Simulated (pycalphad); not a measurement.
An equivalent pycalphad script:

```python
from pycalphad import Database, equilibrium, calculate, variables as v
import numpy as np
db = Database('COST507.tdb')
comps = ['ZN', 'SN', 'VA']
phases = ['BCT_A5', 'HCP_ZN', 'LIQUID']
eq = equilibrium(db, comps, phases, {v.X('SN'): 0.2555, v.T: np.arange(900, 299, -20), v.P: 101325, v.N: 1}, output=['HM', 'SM'])
```

Computed with pycalphad from the COST 507 light-alloy database (1999), at 1 atm. The data set is of 1999 and partly superseded. Amounts are mole fractions of atoms.

Results at three of the temperatures:

```
T = 820.00 K, P = 101325 Pa, N = 1 mol of atoms
G = -49248 J/mol, H = 24980 J/mol, S = 90.52 J/(mol K)  (SER reference)
chemical potentials (J/mol): Zn -44918, Sn -61865
phase             fraction      x(Zn)      x(Sn)
LIQUID              1.0000     0.7445     0.2555
```

```
T = 660.00 K, P = 101325 Pa, N = 1 mol of atoms
G = -35249 J/mol, H = 20355 J/mol, S = 84.25 J/(mol K)  (SER reference)
chemical potentials (J/mol): Zn -32034, Sn -44618
phase             fraction      x(Zn)      x(Sn)
LIQUID              1.0000     0.7445     0.2555
```

```
T = 320.00 K, P = 101325 Pa, N = 1 mol of atoms
G = -14124 J/mol, H = 571 J/mol, S = 45.92 J/(mol K)  (SER reference)
chemical potentials (J/mol): Zn -13342, Sn -16404
phase             fraction      x(Zn)      x(Sn)
HCP_ZN              0.7440     1.0000    5.2e-06
BCT_A5              0.2560     0.0018     0.9982
```

Changes of the phase set, refined by bisection:

```
T (K)       phases above         phases below
-----  -----------------  -------------------
641.4             liquid    hcp (Zn) + liquid
471.7  hcp (Zn) + liquid  bct (Sn) + hcp (Zn)
```

HCP_ZN is hcp (Zn); BCT_A5 is bct (Sn).
